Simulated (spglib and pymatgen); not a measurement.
**VCrB2 in Amm2**

Space group Amm2 (No. 38); a = 2.928 Å, b = 2.973 Å, c = 7.897 Å, α = 90.00°, β = 90.00°, γ = 90.00°

```csv
atom,site,symmetry,x,y,z
V,2b,mm2,0.5000,0.5000,0.6478
Cr,2a,mm2,0.0000,0.0000,0.8537
B,2a,mm2,0.0000,0.0000,0.5628
B,2b,mm2,0.5000,0.5000,0.9357
```

What layers does a cut along (010) meet, and what is the surface unit cell?

Surface mesh 2.928 Å × 7.897 Å, angle 90.0°, area 23.12 Å². The stacking repeats (up to a lateral shift) every 1.486 Å. Layers (atoms within 0.1 Å grouped), per mesh:

| layer | height (Å) | atoms | gap to next (Å) |
|---|---|---|---|
| 1 | 0.00 | B2 Cr V | 1.49 |

Structure: Materials Project mp-1216398, relaxed with DFT. By spglib and pymatgen, symprec 0.01 Å.
